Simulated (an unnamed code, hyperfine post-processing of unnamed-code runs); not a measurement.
# LiVP2HO8: working out a paramagnetic 17O shift

A spin-polarised calculation (DFT, PBEsol+U, plane-wave PAW, default files (PAW set soft_2), collinear spin, scalar-relativistic; the unnamed code) with all V moments parallel (S = 0.5 each) puts a spin density ρ↑ − ρ↓ of -0.1028 e/Å³, counted along the moments, at one O nucleus (bonded to 1 V at 1.93 Å). Take g = 2, spin-only moments and Θ = 0 K (a pure Curie law); γ/2π of 17O is -5.7742 MHz/T.

**Task.** Find the contact field, the hyperfine constant and the contact shift at 340 K and 290 K, supposing that the crystal is a paramagnet with these local moments at both.

1. A spin density ρ_s carries a moment density μB ρ_s, and the contact field is B_c = (2μ₀/3) μB ρ_s. For 1 e/Å³ that is 7.769 T, so B_c = -0.7987 T.

2. With H = A S·I summed over the ions, A = γB_c/(2πS) = -5.7742 × −0.7987 / 0.5 = 9.22 MHz.

3. In a field B0 the paramagnet reaches only a fraction of saturation, M/M_sat = g μB (S + 1) B0 / [3 k_B (T − Θ)]. At 340 K this is 1.9756e-03 per tesla, or 0.929 % at 4.7 T.

4. The shift is that fraction of B_c over B0, so B0 drops out: δ = -0.7987 × 1.9756e-03 × 10⁶ = -1580 ppm at 340 K.

5. At 290 K it scales by (340 − Θ)/(290 − Θ) = 1.172, to -1850 ppm.

6. The sign says that the spin at the nucleus is opposite to the V moments. Over this level and the 2 others of the session's ladder with the same moment and an open gap (any hybrids aside), the field runs from -0.920 to -0.684 T. Orbital and pseudocontact parts are not included.

Measured cost of this study's runs, whether or not they are used above (unnamed code, LiVP2HO8, 26 atoms, cutoff 420 eV), all on 4 threads of Intel Xeon Platinum 8259CL at 2.50GHz (Skylake/Cascade Lake), shared host:

| run | level | k-mesh | runs | wall time |
| --- | --- | --- | --- | --- |
| relaxation of atoms and fields at the nuclei | PBEsol+U, spin-polarised | 4×3×3 | 1 | 2.5 min |
| SCF and fields at the nuclei | PBEsol+U, spin-polarised | 5×3×3 | 3 | 68 to 85 s each |
| SCF and fields at the nuclei | LDA+U, spin-polarised | 5×3×3 | 1 | 62 s |
| SCF and fields at the nuclei (altered settings) | PBEsol+U, spin-polarised | 5×3×3 | 1 | 76 s |

[Hosts, paths, dates, database ids (printed as entryN), source tags and the programs' standing remarks are cut or masked in the printed files.]
